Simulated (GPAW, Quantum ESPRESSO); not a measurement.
# Near-edge structure at the O K edge of LaGaO3 (Pm-3m), part 4 of 4

Do two independent programs agree on the O K edge of LaGaO3 (Pm-3m)? The same cell and functional are run with XSpectra and with GPAW.

Quantum ESPRESSO 7.5 and GPAW 26.7.0; core-hole supercells, plane-wave PAW LDA.

So far. Step 12 (The field without a hole (GPAW)): The mesh shows a gap of 3.26 eV, so the hole is first treated in a charged cell, without the excited electron. Step 13 (Spectrum without a core hole, O atom 3 (GPAW)): Main maxima below 24 eV (height): 1.1 eV (0.61), 4.1 eV (2.58), 9.5 eV (1.79), 11.8 eV (1.65), 19.0 eV (0.69) and 23.5 eV (0.65). 

**15. Spectrum with FCH, O atom 3 (GPAW)**

Level of this step: X-ray absorption from dipole matrix elements to empty bands, plane-wave PAW LDA (GPAW).

The holes are 5.5 Å apart. The excited electron is left out and a uniform background balances the charge. After the field has converged, empty bands are computed with the density fixed and the dipole matrix elements are summed.

Input file xas.py:

```python
import numpy as np
from ase import Atoms
from ase.parallel import parprint, paropen
from gpaw import GPAW, PW, FermiDirac, Mixer, MixerDif, setup_paths
from gpaw.test import gen
setup_paths.insert(0, '.')
gen('O', name='fch1s', xcname='LDA', corehole=(1, 0, 1), write_xml=True)
from gpaw.mpi import world
world.barrier()

atoms = Atoms('La2Ga2O6',
    cell=[[3.913456, 0, 3.913456],
     [0, 3.913456, 3.913456],
     [-3.913456, 0, 3.913456]],
    scaled_positions=[[0.25, 0.5, 0.75],
     [0.75, 0.5, 0.25],
     [0, 0, 0],
     [0.5, 0, 0.5],
     [0.25, 0, 0.75],
     [0.75, 0, 0.25],
     [0.25, 0, 0.25],
     [0.75, 0, 0.75],
     [0.75, 0.5, 0.75],
     [0.25, 0.5, 0.25]],
    pbc=True)
atoms.calc = calc = GPAW(legacy_gpaw=True, mode=PW(500, force_complex_dtype=True), xc='LDA', setups={4: 'fch1s'},
    kpts={'size': (5, 5, 5), 'gamma': True}, occupations=FermiDirac(0.02),
    charge=0, mixer=Mixer(0.1, 5, 50), maxiter=150,
    convergence={'density': 0.0001, 'eigenstates': 1e-6}, txt='scf.txt')
energy = atoms.get_potential_energy() + calc.get_reference_energy()
ef = calc.get_fermi_level()
out = dict(energy=energy, fermi=ef, forces=atoms.get_forces().tolist())
parprint(f'all-electron energy {energy:.4f} eV, Fermi level {ef:.4f} eV')
ev = np.array([[calc.get_eigenvalues(k, s) for k in range(len(calc.get_ibz_k_points()))] for s in range(calc.get_number_of_spins())])
out['homo'], out['lumo'], out['counts'] = ev[ev < ef].max(), ev[ev > ef].min(), sorted(set((ev < ef).sum((0, 2)).tolist()))
out['filled'] = (ev[:, 0] < ef).sum(1).tolist()

from ase.units import Ha
from gpaw.xas import dipole_matrix_elements
nb = int(calc.get_number_of_electrons() / 2) + 84
top, nb = nb, nb + 8 + nb // 12
nscf = calc.fixed_density(kpts={'size': (6, 6, 6), 'gamma': True}, nbands=nb,
    convergence={'bands': top, 'eigenstates': 5e-3}, maxiter=60, txt='nscf.txt')
cell = atoms.cell.array
ops = [cell.T @ U.T @ np.linalg.inv(cell.T) for U in nscf.wfs.kd.symmetry.op_scc]
filled = [32]  # bands filled in the ground state, by spin
E = np.arange(-6, 34, 0.1)
fwhm = np.interp(E, [4, 25], [0.9, 3.5])
Y, X, zero, highest = 0, 0, 1e9, 1e9
for spin in range(nscf.get_number_of_spins()):
    wfs = nscf.wfs
    mine = wfs.bd.get_slice()  # this rank's bands
    A = dipole_matrix_elements(wfs.setups[4])
    eps = np.zeros((wfs.kd.nibzkpts, nb))
    d = np.zeros((3, A.shape[1], wfs.kd.nibzkpts, nb), complex)
    for kpt in wfs.kpt_u:
        if kpt.s == spin and 4 in kpt.P_ani:
            eps[kpt.k, mine] = kpt.eps_n * Ha
            d[:, :, kpt.k, mine] = (kpt.weight * wfs.nspins / 2) ** 0.5 * np.inner(A, kpt.P_ani[4])
    world.sum(eps)
    world.sum(d)
    T = np.einsum('amkn,bmkn->abkn', d, d.conj()).real
    T = sum(np.einsum('ai,ijkn,bj->abkn', R, T, R) for R in ops) / len(ops)
    empty = np.ones_like(eps, bool) & (np.arange(nb) >= filled[spin])
    zero, highest = min(zero, eps[empty].min()), min(highest, eps[:, top - 1].min())
    lines = [(eps, T, empty)] if spin == 0 else lines + [(eps, T, empty)]
for eps, T, empty in lines:
    f = np.einsum('aakn->akn', T).reshape(3, -1)
    x = eps.ravel() - zero
    w = np.interp(x, E, fwhm) / 2.35482
    g = np.exp(-0.5 * ((E[:, None] - x) / w) ** 2) / (w * (2 * np.pi) ** 0.5)
    Y = Y + (f * empty.ravel()) @ g.T
    X = X + (f * ~empty.ravel()) @ g.T
out.update(E=E.round(2).tolist(), xas=Y.tolist(), xes=X.tolist(), zero=zero, valid=highest - zero, nk=len(eps), nb=nb)
for i in range(0, len(E), 10):
    parprint(f'{E[i]:7.2f}', *(f'{v:10.3e}' for v in Y[:, i]))
import json
with paropen('out.json', 'w') as f:
    json.dump(out, f)
```

Started as:

```sh
OMP_NUM_THREADS=1 mpirun -n 4 gpaw python xas.py
```

Numbers of over 12 decimals in the logs are rounded to 6 here.

Log:

```text
Input parameters:
  convergence: {density: 0.0001,
                eigenstates: 1e-06}
  kpts: {gamma: True,
         size: (5, 5, 5)}
  maxiter: 150
  mixer: {backend: pulay,
          beta: 0.1,
          method: separate,
          nmaxold: 5,
          weight: 50}
  mode: {ecut: 500.0,
         force_complex_dtype: True,
         name: pw}
  occupations: {fixmagmom: False,
                name: fermi-dirac,
                width: 0.02}
  setups: {4: fch1s}

Initialize ...

[... PAW data sets ...]

Reference energy: -579110.139712  # eV

Spin-paired calculation

[... convergence settings ...]
Symmetries present (total): 8
  [... symmetry matrices ...]

125 k-points: 5 x 5 x 5 Monkhorst-Pack grid
18 k-points in the irreducible part of the Brillouin zone
       k-points in crystal coordinates                weights
   0:     0.00000000    0.00000000    0.00000000          1/125
   1:     0.20000000    0.00000000   -0.20000000          2/125
   2:     0.20000000    0.20000000    0.00000000          8/125
   3:     0.20000000    0.20000000    0.20000000          4/125
   4:     0.20000000    0.40000000    0.20000000          4/125
   5:     0.40000000   -0.40000000   -0.20000000          8/125
   6:     0.40000000    0.00000000   -0.40000000          2/125
   7:     0.40000000    0.00000000    0.20000000          8/125
   8:     0.40000000    0.00000000    0.40000000          4/125
   9:     0.40000000    0.20000000   -0.40000000          8/125
          ...
  17:     0.40000000    0.40000000    0.40000000          4/125

Wave functions: Plane wave expansion
  Cutoff energy: 500.000 eV
  Number of coefficients (min, max): 3018, 3071
  Pulay-stress correction: 0.000000 eV/Ang^3 (de/decut=0.000000)
  Using FFTW library
  Wavefunction extrapolation:
    Improved wavefunction reuse through dual PAW basis

Occupation numbers: Fermi-Dirac:
  width: 0.0200  # eV

Eigensolver
   Davidson(niter=2)

Densities:
  Coarse grid: 30*30*30 grid
  Fine grid: 60*60*60 grid
  Total Charge: 1.000000

Density mixing:
  Method: separate
  Backend: pulay
  Linear mixing parameter: 0.1
  old densities: 5
  Width of damping distribution: 1.1
  Damping of long wavelength oscillations: 50

[... Hamiltonian set-up ...]
Number of atoms: 10
Number of atomic orbitals: 72
Number of bands in calculation: 43
Number of valence electrons: 64
Bands to converge: occupied

... initialized

Initializing position-dependent things.

Density initialized from atomic densities
Creating initial wave functions:
  43 bands from LCAO basis set

             O

        La        La

            O
             O
       O    Ga   O

            O

            Ga

Atomic positions and initial magnetic moments

Positions:
   0 La    -1.956728    1.956728    5.870184    ( 0.0000,  0.0000,  0.0000)
   1 La     1.956728    1.956728    5.870184    ( 0.0000,  0.0000,  0.0000)
   2 Ga     0.000000    0.000000    0.000000    ( 0.0000,  0.0000,  0.0000)
   3 Ga     0.000000    0.000000    3.913456    ( 0.0000,  0.0000,  0.0000)
   4 O     -1.956728    0.000000    3.913456    ( 0.0000,  0.0000,  0.0000)
   5 O      1.956728    0.000000    3.913456    ( 0.0000,  0.0000,  0.0000)
   6 O      0.000000    0.000000    1.956728    ( 0.0000,  0.0000,  0.0000)
   7 O      0.000000    0.000000    5.870184    ( 0.0000,  0.0000,  0.0000)
   8 O      0.000000    1.956728    7.826912    ( 0.0000,  0.0000,  0.0000)
   9 O      0.000000    1.956728    3.913456    ( 0.0000,  0.0000,  0.0000)

Unit cell:
           periodic     x           y           z      points  spacing
  1. axis:    yes    3.913456    0.000000    3.913456    30     0.1506
  2. axis:    yes    0.000000    3.913456    3.913456    30     0.1304
  3. axis:    yes   -3.913456    0.000000    3.913456    30     0.1506

  Lengths:   5.534463   5.534463   5.534463
  Angles:   60.000000  90.000000  60.000000

Effective grid spacing dv^(1/3) = 0.1644

iter:   1  -119.229322
iter:   2  -113.210877   +0.01  -0.80
iter:   3  -105.726927   +0.52  -0.90
iter:   4  -105.908302   +0.01  -1.27
iter:   5  -105.941549   -0.48  -1.41
iter:   6  -105.803327   -0.62  -1.71
iter:   7  -105.803281   -0.96  -2.12
iter:   8  -105.884262   -0.75  -2.15
iter:   9  -105.820842   -1.39  -1.91
iter:  10  -105.855197   -1.49  -2.05
iter:  11  -106.259305   -0.91  -1.98
iter:  12  -105.745601   -1.09  -1.62
iter:  13  -105.762003   -1.69  -2.37
iter:  14  -105.772314c  -1.50  -2.50
iter:  15  -105.775178c  -2.00  -2.43
iter:  16  -105.770232c  -2.28  -2.42
iter:  17  -105.770291c  -2.76  -2.67
iter:  18  -105.779672c  -2.18  -2.72
iter:  19  -105.782113c  -2.01  -2.58
iter:  20  -105.777668c  -2.36  -2.43
[...]
iter:  34  -105.768833c  -4.13  -3.67
iter:  35  -105.768871c  -4.05  -3.57
iter:  36  -105.768769c  -4.50  -3.46
iter:  37  -105.768770c  -5.46  -4.37c
iter:  38  -105.768773c  -5.33  -4.46c
iter:  39  -105.768771c  -6.08c -4.33c

Converged after 39 iterations.

Dipole moment: (-0.722968, -0.000000, -0.000000) |e|*Ang

Energy contributions relative to reference atoms: (reference = -579110.139712)

Kinetic:        +60.516433
Potential:      -78.853286
External:        +0.000000
XC:             -86.893460
Entropy (-ST):   -0.000000
Local:           -0.538458
SIC:             +0.000000
--------------------------
Free energy:   -105.768771
Extrapolated:  -105.768771

Showing only first 2 kpts
 Kpt  Band  Eigenvalues  Occupancy
  0    30      8.59274    2.00000
  0    31      8.59275    2.00000
  0    32     11.04770    0.00000
  0    33     11.68940    0.00000

  1    30      8.24777    2.00000
  1    31      8.51403    2.00000
  1    32     11.75604    0.00000
[...]
Fermi level: 9.68151

Gap: 2.455 eV
Transition (v -> c):
  (s=0, k=0, n=31, [0.00, 0.00, 0.00]) -> (s=0, k=0, n=32, [0.00, 0.00, 0.00])
No difference between direct/indirect transitions

Forces in eV/Ang:
  0 La   -0.00000    0.00000    0.00000
  1 La   -0.00000   -0.00000   -0.00000
  2 Ga   -2.98053    0.00000    0.00000
  3 Ga    2.98053    0.00000    0.00000
  4 O     0.00000    0.00000    0.00000
  5 O     0.00000    0.00000   -0.00000
  6 O     0.00000    0.00000    0.00000
  7 O     0.00000    0.00000   -0.00000
  8 O     0.00000    0.00000   -0.00000
  9 O     0.00000   -0.00000   -0.00000
Scalar-relativistic atomic LDA calculation for O (Oxygen, Z=8)
Core hole in 1s state (1s occupation: 1.0)
300 radial gridpoints.
|------------------------------------------------|
|------------------------------------------------|
[... the atom generator's iteration count ...]

Energy contributions:
-------------------------
Kinetic:      +54.046737
XC:            -5.876031
Potential:   -102.458324
-------------------------
Total:        -54.287618

state      eigenvalue         ekin         rmax
-----------------------------------------------
1s^1.0 :   -21.731873    30.611423        0.127
2s^2.0 :    -1.594915     4.066245        0.801
2p^4.0 :    -1.067100     3.825706        0.682
-----------------------------------------------
(units: Bohr and Hartree)

Generating PAW setup
Kinetic energy of the core from tauc = 30.636371
Cutoffs:
rc(s)=1.300
rc(p)=1.130
rc(d)=1.170
rc(vbar)=1.300
rc(comp)=1.260
rc(nct)=1.300

Kinetic energy of the core states: 30.611423
Charge: 1.0
Core electrons: 1.0
Valence electrons: 6.0
Pseudo-core charge: 0.000198
Shape function alpha=6.299
Pseudo-electron charge 5.280306
state    eigenvalue         norm
--------------------------------
2s(2) :    -1.594915     1.065643
*s    :    -0.594915
2p(4) :    -1.067100     0.787205
*p    :    -0.067100
*d    :     0.000000
--------------------------------

Diagonalizing with gridspacing h=0.050

state   all-electron     PAW
-------------------------------
2s:      -1.594915    -1.596334
2p:      -1.067100    -1.073375
*d:                   -0.060686
*f:                   -0.013559
-------------------------------
all-electron energy -579215.9085 eV, Fermi level 9.6815 eV
[...]
31.00  1.117e-05  7.879e-05  7.879e-05
  32.00  1.301e-05  6.413e-05  6.413e-05
  33.00  1.662e-05  4.922e-05  4.922e-05
```

The O K spectrum, O atom 3, full core hole (charged cell) (energy from the lowest empty level; intensity scaled to a mean of 1 over the first 20 eV):

| E (eV) | intensity |
| --- | --- |
| -2.0 | 0.00 |
| -1.5 | 0.00 |
| -1.0 | 0.00 |
| -0.5 | 0.00 |
| 0.0 | 0.02 |
| 0.5 | 0.13 |
| 1.0 | 0.50 |
| 1.5 | 0.86 |
| 2.0 | 0.92 |
| 2.5 | 1.47 |
| 3.0 | 2.35 |
| 3.5 | 3.00 |
| 4.0 | 2.12 |
| 4.5 | 1.23 |
| 5.0 | 0.98 |
| 5.5 | 0.68 |
| 6.0 | 0.51 |
| 6.5 | 0.46 |
| 7.0 | 0.58 |
| 7.5 | 0.90 |
| 8.0 | 1.37 |
| 8.5 | 1.87 |
| 9.0 | 2.08 |
| 9.5 | 1.86 |
| 10.0 | 1.53 |
| 10.5 | 1.37 |
| 11.0 | 1.36 |
| 11.5 | 1.32 |
| 12.0 | 1.23 |
| 12.5 | 1.11 |
| 13.0 | 0.95 |
| 13.5 | 0.76 |
| 14.0 | 0.56 |
| 14.5 | 0.40 |
| 15.0 | 0.31 |
| 15.5 | 0.28 |
| 16.0 | 0.30 |
| 16.5 | 0.37 |
| 17.0 | 0.46 |
| 17.5 | 0.55 |
| 18.0 | 0.64 |
| 18.5 | 0.69 |
| 19.0 | 0.72 |
| 19.5 | 0.72 |
| 20.0 | 0.71 |
| 20.5 | 0.70 |
| 21.0 | 0.68 |
| 21.5 | 0.67 |
| 22.0 | 0.68 |
| 22.5 | 0.69 |
| 23.0 | 0.69 |
| 23.5 | 0.70 |
| 24.0 | 0.69 |
| 24.5 | 0.68 |
| 25.0 | 0.66 |
| 25.5 | 0.65 |
| 26.0 | 0.65 |
| 26.5 | 0.66 |
| 27.0 | 0.67 |
| 27.5 | 0.69 |

Main maxima below 24 eV (height): 3.5 eV (3.00), 9.0 eV (2.08) and 19.4 eV (0.72). 

The hole costs E(hole) − E(ground) = 523.34 eV, and the lowest empty level of the hole cell on the spectrum's mesh lies at 11.05 eV, which puts the zero at 534.39 eV. With the free-atom term of -8.83 eV for this edge, the photon energy is 525.56 eV.

**16. Excitation energy, O atom 3 (GPAW)**

With the excited electron kept in the cell the system stays neutral, and the energy difference is an excitation energy by itself. In a small cell that electron takes up a good share of the lowest empty band, or all of one, which shifts the value from the true onset.

Changed against the first core-hole run: core hole to XCH, with the smearing that suits a partly filled band.

Input file scf.py:

```python
import numpy as np
from ase import Atoms
from ase.parallel import parprint, paropen
from gpaw import GPAW, PW, FermiDirac, Mixer, MixerDif, setup_paths
from gpaw.test import gen
setup_paths.insert(0, '.')
gen('O', name='fch1s', xcname='LDA', corehole=(1, 0, 1), write_xml=True)
from gpaw.mpi import world
world.barrier()

atoms = Atoms('La2Ga2O6',
    cell=[[3.913456, 0, 3.913456],
     [0, 3.913456, 3.913456],
     [-3.913456, 0, 3.913456]],
    scaled_positions=[[0.25, 0.5, 0.75],
     [0.75, 0.5, 0.25],
     [0, 0, 0],
     [0.5, 0, 0.5],
     [0.25, 0, 0.75],
     [0.75, 0, 0.25],
     [0.25, 0, 0.25],
     [0.75, 0, 0.75],
     [0.75, 0.5, 0.75],
     [0.25, 0.5, 0.25]],
    pbc=True)
atoms.calc = calc = GPAW(legacy_gpaw=True, mode=PW(500, force_complex_dtype=True), xc='LDA', setups={4: 'fch1s'},
    kpts={'size': (5, 5, 5), 'gamma': True}, occupations=FermiDirac(0.04),
    charge=-1, mixer=Mixer(0.1, 5, 50), maxiter=150,
    convergence={'density': 0.0001, 'eigenstates': 1e-6}, txt='scf.txt')
energy = atoms.get_potential_energy() + calc.get_reference_energy()
ef = calc.get_fermi_level()
out = dict(energy=energy, fermi=ef, forces=atoms.get_forces().tolist())
parprint(f'all-electron energy {energy:.4f} eV, Fermi level {ef:.4f} eV')
ev = np.array([[calc.get_eigenvalues(k, s) for k in range(len(calc.get_ibz_k_points()))] for s in range(calc.get_number_of_spins())])
out['homo'], out['lumo'], out['counts'] = ev[ev < ef].max(), ev[ev > ef].min(), sorted(set((ev < ef).sum((0, 2)).tolist()))
out['filled'] = (ev[:, 0] < ef).sum(1).tolist()
import json
with paropen('out.json', 'w') as f:
    json.dump(out, f)
```

Started as:

```sh
OMP_NUM_THREADS=1 mpirun -n 4 gpaw python scf.py
```

Log:

```text
Input parameters:
  charge: -1
  convergence: {density: 0.0001,
                eigenstates: 1e-06}
  kpts: {gamma: True,
         size: (5, 5, 5)}
  maxiter: 150
  mixer: {backend: pulay,
          beta: 0.1,
          method: separate,
          nmaxold: 5,
          weight: 50}
  mode: {ecut: 500.0,
         force_complex_dtype: True,
         name: pw}
  occupations: {fixmagmom: False,
[...]
2s(2) :    -1.594915     1.065643
*s    :    -0.594915
2p(4) :    -1.067100     0.787205
*p    :    -0.067100
*d    :     0.000000
--------------------------------

Diagonalizing with gridspacing h=0.050

state   all-electron     PAW
-------------------------------
2s:      -1.594915    -1.596334
2p:      -1.067100    -1.073375
*d:                   -0.060686
*f:                   -0.013559
-------------------------------
all-electron energy -579203.7870 eV, Fermi level 12.5125 eV
[key lines of the parts left out:]
Converged after 36 iterations.
Dipole moment: (-0.620524, -0.000000, -0.000000) |e|*Ang
Free energy:    -93.655909
Fermi level: 12.51248
```

The total-energy difference is 535.46 eV. With the free-atom term of -8.83 eV for this edge, the photon energy is 526.63 eV.

**17. The two programs side by side**

The line shapes differ (Lorentzian half width 0.4 eV up to 4 eV, rising linearly to 1.75 eV at 25 eV (not a setting of the program: the run's 0.4 eV curve was folded afterwards with a further Lorentzian above 4 eV), against Gaussian full width 0.9 eV up to 4 eV, rising linearly to 3.5 eV at 25 eV), so both get a further Gaussian of 1.5 eV full width before they are compared; the Lorentzian tails remain.

| E (eV) | XSpectra | GPAW |
| --- | --- | --- |
| -2.00 | 0.07 | 0.00 |
| -1.25 | 0.10 | 0.00 |
| -0.50 | 0.16 | 0.03 |
| 0.25 | 0.33 | 0.17 |
| 1.00 | 0.65 | 0.50 |
| 1.75 | 1.06 | 0.96 |
| 2.50 | 1.60 | 1.62 |
| 3.25 | 2.02 | 2.22 |
| 4.00 | 1.83 | 1.99 |
| 4.75 | 1.31 | 1.26 |
| 5.50 | 0.94 | 0.77 |
| 6.25 | 0.82 | 0.59 |
| 7.00 | 0.92 | 0.72 |
| 7.75 | 1.21 | 1.17 |
| 8.50 | 1.51 | 1.68 |
| 9.25 | 1.57 | 1.82 |
| 10.00 | 1.43 | 1.61 |
| 10.75 | 1.29 | 1.40 |
| 11.50 | 1.17 | 1.29 |
| 12.25 | 1.03 | 1.15 |
| 13.00 | 0.89 | 0.93 |
| 13.75 | 0.73 | 0.67 |
| 14.50 | 0.59 | 0.45 |
| 15.25 | 0.50 | 0.34 |
| 16.00 | 0.47 | 0.34 |
| 16.75 | 0.50 | 0.42 |
| 17.50 | 0.55 | 0.54 |
| 18.25 | 0.60 | 0.65 |
| 19.00 | 0.62 | 0.70 |
| 19.75 | 0.60 | 0.71 |
| 20.50 | 0.56 | 0.70 |
| 21.25 | 0.52 | 0.68 |
| 22.00 | 0.50 | 0.68 |
| 22.75 | 0.48 | 0.69 |
| 23.50 | 0.48 | 0.69 |
| 24.25 | 0.50 | 0.68 |
| 25.00 | 0.53 | 0.67 |
| 25.75 | 0.56 | 0.66 |
| 26.50 | 0.60 | 0.66 |
| 27.25 | 0.65 | 0.67 |

|  | XSpectra | GPAW |
| --- | --- | --- |
| k mesh of the spectrum | 6×6×6 | 6×6×6 |
| cutoff (eV) | 1020 | 500 |
| highest intensity below 16 eV after the common broadening, eV (height) | 3.4 (2.04) | 3.4 (2.26) |
| zero, corrected photon energy (eV) | 525.5 | 525.6 |
| core time, hole field and spectrum | 37 min | – |

**18. What the core hole does**

XSpectra's curves. Both curves are counted from their own zero, so only the shift of weight within the empty states shows.

| E (eV) | no hole | FCH |
| --- | --- | --- |
| -2.0 | 0.05 | 0.05 |
| -1.0 | 0.07 | 0.08 |
| 0.0 | 0.17 | 0.16 |
| 1.0 | 0.61 | 0.61 |
| 2.0 | 0.73 | 1.03 |
| 3.0 | 1.56 | 2.08 |
| 4.0 | 2.14 | 1.75 |
| 5.0 | 1.19 | 1.05 |
| 6.0 | 0.63 | 0.71 |
| 7.0 | 0.74 | 0.74 |
| 8.0 | 1.09 | 1.29 |
| 9.0 | 1.65 | 2.16 |
| 10.0 | 1.68 | 1.36 |
| 11.0 | 1.60 | 1.45 |
| 12.0 | 1.66 | 1.08 |
| 13.0 | 1.19 | 1.07 |
| 14.0 | 0.65 | 0.59 |
| 15.0 | 0.44 | 0.40 |
| 16.0 | 0.35 | 0.33 |
| 17.0 | 0.52 | 0.42 |
| 18.0 | 0.65 | 0.67 |
| 19.0 | 0.81 | 0.81 |
| 20.0 | 0.60 | 0.63 |
| 21.0 | 0.40 | 0.51 |
| 22.0 | 0.44 | 0.47 |
| 23.0 | 0.34 | 0.37 |
| 24.0 | 0.43 | 0.47 |
| 25.0 | 0.59 | 0.55 |
| 26.0 | 0.39 | 0.55 |
| 27.0 | 0.42 | 0.55 |
| 28.0 | 0.52 | 0.76 |
| 29.0 | 0.80 | 1.18 |
| 30.0 | 0.76 | 0.92 |
| 31.0 | 0.87 | 0.95 |
| 32.0 | 1.10 | 1.11 |

With each curve scaled to its own mean, the area from −2 to 6 eV with the hole is 7.3 against 6.7, and the centre of weight from −1 to 20 eV moves by -0.5 eV (first and strongest maxima below 20 eV: 4.1 eV (2.19), 9.6 eV (1.77) and 12.0 eV (1.67) without the hole, 3.5 eV (2.50), 8.9 eV (2.19) and 11.1 eV (1.46) with it); the shape changes all the same, by 25 % r.m.s.

**19. Results**

```json
{"absorber and edge": "O K, atom 3 of the ground-state input (counted from 1)", "surroundings": "2 Ga at 1.96 Å (linear, site symmetry 4/mmm)", "highest intensity below 16 eV (XSpectra, narrow line)": "3.5 eV above the zero, height 2.50", "photon energy of the zero, with the added terms": "525.5 eV (raw 534.3 eV; LDA puts this hole about 4 eV below PBE, itself good to a few eV)"}
```

The two programs agree on the overall shape: 12 % r.m.s. remains over the first 14 eV after a relative shift of 0.0 eV, and their photon-energy zeros differ by 0.1 eV. What differs may come from the PAW partial waves, meshes, cutoffs and line shapes. In XSpectra the O K edge of atom 3, with 2 Ga at 1.96 Å (linear, site symmetry 4/mmm), has its highest intensity of the first 16 eV at 3.5 eV above the zero, near 529 eV in photon energy (LDA puts this hole about 4 eV below PBE, itself good to a few eV), 2.5 times the mean level of the first 20 eV (Lorentzian half width 0.4 eV). In XSpectra: With each curve scaled to its own mean, the area from −2 to 6 eV with the hole is 7.3 against 6.7, and the centre of weight from −1 to 20 eV moves by -0.5 eV (first and strongest maxima below 20 eV: 4.1 eV (2.19), 9.6 eV (1.77) and 12.0 eV (1.67) without the hole, 3.5 eV (2.50), 8.9 eV (2.19) and 11.1 eV (1.46) with it); the shape changes all the same, by 25 % r.m.s. In GPAW: With each curve scaled to its own mean, the area from −2 to 6 eV with the hole is 7.3 against 6.7, and the centre of weight from −1 to 20 eV moves by -0.4 eV (first and strongest maxima below 20 eV: 1.1 eV (0.61), 4.1 eV (2.58), 9.5 eV (1.79) and 11.8 eV (1.65) without the hole, 3.5 eV (3.00), 9.0 eV (2.08) and 19.4 eV (0.72) with it); the shape changes all the same, by 28 % r.m.s. In XSpectra the neutral-cell energy lies +1.0 eV from the charged-cell zero, a gap made of the charged-cell error and of where the added electron settles. In GPAW the neutral-cell energy lies +1.1 eV from the charged-cell zero, a gap made of the charged-cell error and of where the added electron settles. The holes are only 5.5 Å apart, so the shape is probably not converged with cell size; no larger cell was run here. The structure is a computed Materials Project entry and may be a hypothetical form.

[Banner, clock and machine lines of the logs are left out without a mark of their own.]

[Logs are printed without paths, hosts, clocks, repeated set-up lines and the standing remarks that a program may print on its own settings, such as how far it seeks lower states.]

[Hosts, paths, dates, database ids (printed as entryN), source tags and the programs' standing remarks are cut or masked in the printed files.]

[Lists of maxima count a maximum above −3 eV only where it reaches 4 % of the highest in the window and stands out from its surroundings by 2 % of it (1.5 % where it reaches 55 %); shoulders and weaker maxima are passed over, and of the rest the first, up to two pre-edge ones and the few strongest are named.]
